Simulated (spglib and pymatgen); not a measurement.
The cell below is in an arbitrary setting: basis, origin, orientation and order of atoms are not standard.

```
K3NbSe4
1.0
    9.69492     0.00000     9.79605
    9.69492    11.16917    -9.79605
    0.00000     0.00000     9.79605
K Nb Se
12 4 16
Cartesian
  6.09684   2.20021   8.27727
  4.95536   3.25458   2.55579
  9.80282   7.78480   3.37925
 11.62140   5.51969   9.48493
 18.82065  11.10428   1.34813
  6.77394   5.51969   6.24616
 14.65028   7.78480   2.55579
 10.94430   8.83917  -2.34224
 10.94430   2.20021   7.45381
  9.80282   3.25458  13.17530
 13.97319  11.10428  -5.20915
 15.79176   8.83917   8.27727
 12.43752   5.51969   5.28105
 18.00453  11.10428   5.55201
  7.59006   5.51969   0.65398
 13.15707  11.10428   0.38303
 12.20998   5.51969   2.88317
 13.62640   7.50680   5.93239
  2.27326   1.92221   1.03436
 11.96818   9.11717   1.03436
 16.81564   9.11717   4.90067
  8.77894   3.53259   9.79869
 10.51443  11.10428  -5.23511
  5.38524   5.51969  -0.33708
 15.36189  11.10428   1.37409
  7.12072   1.92221   4.90067
 13.38461  11.10428  -2.01485
 10.23270   5.51969   6.27212
  8.77894   7.50680   0.00264
  3.93148   3.53259   5.93239
 18.23207  11.10428   7.94989
  7.36252   5.51969   3.05186
```

Q: Find the space group, the conventional cell and the occupied Wyckoff positions.

A: Orthorhombic, point group mmm, Pearson symbol oP32; the primitive cell holds 32 atoms. Sites, in one of the equivalent choices of origin:

Space group Pnma (No. 62); a = 9.695 Å, b = 11.169 Å, c = 9.796 Å, α = β = γ = 90.00°

| atom | site | symmetry | x | y | z |
|---|---|---|---|---|---|
| K | 4c | .m. | 0.1287 | 0.7500 | 0.0847 |
| K | 8d | 1 | 0.0589 | 0.0472 | 0.2920 |
| Nb | 4c | .m. | 0.2871 | 0.2500 | 0.0138 |
| Se | 8d | 1 | 0.1645 | 0.0721 | 0.9473 |
| Se | 4c | .m. | 0.0145 | 0.2500 | 0.5873 |
| Se | 4c | .m. | 0.3106 | 0.2500 | 0.2586 |

Coordinates from mp-17283 of the Materials Project (computed, not measured). Worked out with spglib and pymatgen to 0.01 Å.
